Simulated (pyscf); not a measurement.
## Routes from `[Cl][GeH]([Cl])[Cl]` + `[ClH]`

Candidate steps break at most two bonds and form at most two. Each was searched with GFN2-xTB (tblite) first. Structures and frequencies: ωB97X-D3(BJ)/def2-SVP in PySCF. Energies: ωB97M-D3(BJ)/def2-TZVP, kcal/mol, from the separated reactants, singlet surface.

| products | type | ΔE‡ | ΔE | ΔG‡ 298 K | ΔG‡ 900 K | ν‡ (cm⁻¹) |
|---|---|---|---|---|---|---|
| Cl–Ge(Cl)(Cl)–Cl + H₂ | four-centre exchange | 47.0 | -9.7 | 55.3 | 74.3 | 1220i |
| Cl–GeH₂–Cl + Cl–Cl | four-centre exchange | 125.3 | +57.0 | 131.5 | 148.5 | 2062i |

Plain bond fissions and candidates not yet searched are not listed, and one of them may be faster. Each barrier is that of the saddle found; lower ones may exist. One closed-shell reference is unstable to symmetry breaking; treat the single-reference values with care. Elements up to Kr have no core potential and no relativistic terms here.
